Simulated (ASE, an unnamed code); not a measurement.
One thermal frame of composition Mg2Zn, cell Mg32Zn16, brought to this temperature after a much hotter stage, at a temperature that wasn't checked against the liquidus, so perhaps supercooled [in the CHGNet run: it was liquid; mean temperature 654 K (target 670 K); density 2.83 g/cm³, volume +6 % from the start cell's], 670 K, computed in the unnamed code (plane waves, PAW) at several levels on the same positions and k-sampling (one point, (1/4, 1/4, 1/4)); no spin polarisation or spin-orbit coupling.

The frame comes from MD with CHGNet (ASE). The base level is PBE (cutoff 420 eV), whose static pressure on this k-sampling is -0.6 GPa. On the run's last frame a denser k-mesh moved the forces by 0.056 eV/Å rms, the static pressure by -0.14 GPa and the free energy by -14 meV/atom, which is about how far such values are converged. CHGNet's forces on these frames are only 0.83 times the DFT ones, so the atoms are displaced more than DFT's own dynamics would at this temperature. That check is the base level's. Differences between levels on one k-sampling err less than the absolute values. Cutoffs of the other levels: 500 eV for r2SCAN, the files' default (420 eV for most) otherwise. Volume per atom 22.27 Å³.

```json
[
 {"level": "PBE", "static pressure less the base's (GPa)": "0", "rms force change from the base (eV/Å)": "0", "cost": "(base)"},
 {"level": "r2SCAN", "static pressure less the base's (GPa)": "?", "rms force change from the base (eV/Å)": "0.05", "cost": "about 120 core-seconds (a rough figure)"}
]
```

Complete the blanks.


- r2SCAN, static pressure less the base's (GPa): -1.3

The unnamed code is a quantum-chemistry and plane-wave program.
